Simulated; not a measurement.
A run for the program: U-B3LYP/cc-pV(T+d)Z on AlF, a point of a bond scan (R = 2.925 Å). Files ending in .json are basis or fitting sets from the Basis Set Exchange.

Input for the program:
```yaml
crystal:
  periodic: [false, false, false]
  atoms:
    - {symbol: Al, position_ang: [-0.00000000, -0.00000000, -0.68383978]}
    - {symbol: F, position_ang: [0.00000000, 0.00000000, 2.24147482]}
basis:
  gaussian:
    orbitals: cc-pV_T+d_Z.json
hamiltonian:
  xc: {name: B3LYP}
magnetization: {spin_polarized: true, initial_magnetization: 0}
```

Program output:

```
WARN dft: RAYON_NUM_THREADS=1 ignored (pool sized by the plan → 1); use --threads N
Functional definition: B3LYP
integrals: 0.01 GiB planned
457 factors; their error is unknown
mean field: 0.16 GiB planned
mean field evaluation 1: about -9308.3705 eV, gradient 3.7e1 eV
mean field evaluation 2: about -8990.0909 eV, gradient 1.2e2 eV
mean field evaluation 4: about -9313.3379 eV, gradient 7.2e0 eV
mean field evaluation 8: about -9313.5095 eV, gradient 9.7e-2 eV
mean field evaluation 16: about -9313.5429 eV, gradient 1.1e-5 eV
mean field -9313.54288419 eV, -342.2663880478 hartree, gradient 1.1e-5 eV, S^2 0.000000; 1 other end points of the search recorded, 0 dependent functions left out
reference -9313.54304731 eV, -342.2663940424 hartree; 11, 11 occupied and 58, 58 virtual orbitals, 457 factors
Total energy: -9313.54304731 eV, -342.2663940424 hartree
```

The run converged.

Cost: very roughly 0.6 core-seconds.
